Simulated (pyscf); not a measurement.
HO–C(F)(F)–Si(F)(F)–F, singlet

Gas-phase minimum from PySCF at ωB97X-D3(BJ)/def2-SVP, one conformer. HO–C(F)(F)–Si(F)(F)–F lies 32.3 kcal/mol over its isomer F–CH(F)–O–Si(F)(F)–F (electronic energy, ωB97M-D3(BJ)). 

```xyz
9

O     -0.8699    -0.1841     0.4656
C     -0.7689    -1.0825    -0.5379
F     -1.6555    -2.1066    -0.3651
F      0.4641    -1.6687    -0.5446
Si    -1.0902    -0.2278    -2.2025
F     -2.5803     0.3470    -2.2509
F     -0.9045    -1.2870    -3.3852
F     -0.0609     0.9751    -2.4170
H     -0.7067    -0.6322     1.3113
```

Bond lengths (Å): O1–C2 1.351, O1–H9 0.971, C2–F3 1.366, C2–F4 1.365, C2–Si5 1.899, Si5–F6 1.598, Si5–F7 1.599, Si5–F8 1.598. Bond angles (°): C2–O1–H9 109.1, O1–C2–F3 110.9, O1–C2–F4 110.9, O1–C2–Si5 109.8, F3–C2–F4 105.4, F3–C2–Si5 109.8, F4–C2–Si5 110.0, C2–Si5–F6 110.3, C2–Si5–F7 109.3, C2–Si5–F8 110.3, F6–Si5–F7 108.9, F6–Si5–F8 109.0, F7–Si5–F8 108.9.

Properties at ωB97X-D3(BJ)/def2-SVP:

```json
{
  "harmonic_wavenumbers_unscaled": "36, 122, 126, 242, 246, 264, 306, 346, 363, 478, 542, 574, 730, 870, 1014, 1015, 1102, 1121, 1267, 1423, 3808 cm⁻¹",
  "zero_point_energy": "22.9 kcal/mol",
  "rotational_symmetry_number": "1",
  "Entropy of this conformer at 298 K and 1 atm, rigid rotor and harmonic oscillator, modes under 100 cm⁻¹ raised to 100": "379.4 J/(mol K)",
  "dipole_moment": "2.00 D"
}
```

Single-point totals, which compare only within one level:

```
level                   total energy (hartree)
----------------------  ----------------------
ωB97X-D3(BJ)/def2-TZVP              -903.21085
PBE/def2-TZVP                       -902.40235
r²SCAN/def2-TZVP                    -902.86368
B3LYP-D3(BJ)/def2-TZVP              -903.16847
PBE0-D3(BJ)/def2-TZVP               -902.42899
M06-2X/def2-TZVP                    -902.92084
ωB97M-D3(BJ)/def2-TZVP              -903.29846
```

The lowest mode is so soft that the shape along it may change with the basis. Soft torsions are taken as harmonic, which can shift the entropy by several J/(mol K).
